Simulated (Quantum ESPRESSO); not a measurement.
Electric field gradients in Tl2TeCl6 (changed cell)

```yaml
crystal:
  lattice:
    - [0.00000, 5.11740, 4.96540]
    - [5.11740, 0.00000, 4.96540]
    - [5.11740, 5.11740, 0.00000]
  atoms:
    - { symbol: Tl, position: [0.25000, 0.25000, 0.25000] }
    - { symbol: Tl, position: [0.75000, 0.75000, 0.75000] }
    - { symbol: Te, position: [0.00000, 0.00000, 0.00000] }
    - { symbol: Cl, position: [0.74981, 0.25019, 0.74981] }
    - { symbol: Cl, position: [0.25019, 0.74981, 0.25019] }
    - { symbol: Cl, position: [0.74981, 0.25019, 0.25019] }
    - { symbol: Cl, position: [0.25019, 0.74981, 0.74981] }
    - { symbol: Cl, position: [0.74316, 0.74316, 0.25684] }
    - { symbol: Cl, position: [0.25684, 0.25684, 0.74316] }
```
The cell was made here from a computed Materials Project entry: strained by -2 % along the cube axis and by +1 % across it, atoms relaxed (PBE without dispersion, pw.x of a modified build of Quantum ESPRESSO, symmetry kept). The parent is Tl2TeCl6 in Fm-3m; whether this form has been observed was not checked. Stability against distortions was not tested.

Computed: field gradients by PBE PAW (JTH datasets; density from pw.x of Quantum ESPRESSO, gradients reconstructed from it by a script), 25 Ha, k-mesh 4×4×4 through Γ.

```
site                    site symmetry  Vzz (10²¹ V/m²)   η_Q  ∣C_Q∣ (MHz)
----------------------  -------------  ---------------  ----  -----------
Tl (atoms 1, 2)                  -4m2            -0.25  0.00            –
Te (atom 3)                     4/mmm            -1.28  0.00            –
Cl1 (atoms 4, 5, 6, 7)            m2m            14.83  0.04  29.3 (³⁵Cl)
Cl2 (atoms 8, 9)                  4mm            15.20  0.00  30.0 (³⁵Cl)
```

Quadrupole moments taken as inputs (sizes, barn, from the tables of PySCF and pymatgen): ³⁵Cl 0.0817.

Principal values are ordered |Vxx| ≤ |Vyy| ≤ |Vzz|, η = (Vxx − Vyy)/Vzz, and C_Q = eQVzz/h is given by its size. Cores are frozen. Against all-electron runs on small test molecules, this scheme's |Vzz| missed by −3 to −9 % on Cl. Tl, Te had no test against all-electron runs. Spin–orbit coupling is left out, a limit on Tl, Te. Static lattice: thermal averaging is not included.
